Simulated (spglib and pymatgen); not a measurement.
# LaBr$_{2}$ in P6₃/mmc

Space group P6₃/mmc (No. 194); a = b = 4.1369 Å, c = 15.2666 Å, α = β = 90.00°, γ = 120.00°

```csv
atom,site,symmetry,x,y,z
La,2b,-6m2,0.0000,0.0000,0.2500
Br,4f,3m.,0.3333,0.6667,0.1242
```

### Question
Generate every atomic position in the conventional cell.

### Answer
6 atoms, in fractional coordinates:

```csv
atom,x,y,z
La,0.0000,0.0000,0.2500
La,0.0000,0.0000,0.7500
Br,0.3333,0.6667,0.1242
Br,0.3333,0.6667,0.3758
Br,0.6667,0.3333,0.6242
Br,0.6667,0.3333,0.8758
```

The structure is the DFT-relaxed one (GGA, GGA+U or r2SCAN) of Materials Project entry mp-28572. (spglib and pymatgen; tolerance 0.01 Å.)
